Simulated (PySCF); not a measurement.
Gas-phase reaction: 3 GeH3Cl → GeHCl3 + 2 GeH3 + H2

Method: PySCF energies plus ideal-gas RRHO corrections (1 bar). † marks an energy on the PBE0/def2-TZVP geometry and frequencies; other levels use their own. CCSD(T) freezes the core. 6-31G* has spherical d functions here. Open shells (unrestricted): GeH3 (multiplicity 2); the rest are closed-shell singlets. B3LYP is the form with VWN-RPA correlation. Ge: all electrons, no relativistic terms. GeH3: computed as isolated molecules; such fragments, hydroxides, amides, oligomers or adducts are transient or little studied in the gas. CCSD(T) isn't extrapolated to the basis-set limit; its ΔH°(298 K) is 259.8 kJ in def2-SVP and 273.1 kJ in def2-TZVPP. The harmonic model lacks anharmonicity and excited electronic states, which grow with temperature; levels with a mode under 35 cm⁻¹ are left out.

ΔH° and ΔS° at 298 K: B3LYP/6-31G* 261 kJ, 128 J/K; BLYP/def2-TZVP† 250 kJ, 128 J/K; CCSD(T)/def2-TZVPP† 273 kJ, 128 J/K; HF/6-31G* 233 kJ, 126 J/K; HF/def2-TZVP† 223 kJ, 128 J/K.

### Question
With the heat capacities included, give log10 K (1 bar) at 600, 1000, 1800, 2000, 2500 K from B3LYP/6-31G*, BLYP/def2-TZVP†, CCSD(T)/def2-TZVPP†, HF/6-31G*, HF/def2-TZVP†.

### Answer
```tsv
T (K)	B3LYP/6-31G*	BLYP/def2-TZVP†	CCSD(T)/def2-TZVPP†	HF/6-31G*	HF/def2-TZVP†
600	-15.8	-14.9	-16.9	-13.5	-12.5
1000	-6.6	-6.0	-7.2	-5.1	-4.6
1800	-0.5	-0.1	-0.8	0.4	0.6
2000	0.3	0.6	0.0	1.0	1.3
2500	1.6	1.8	1.4	2.2	2.4
```
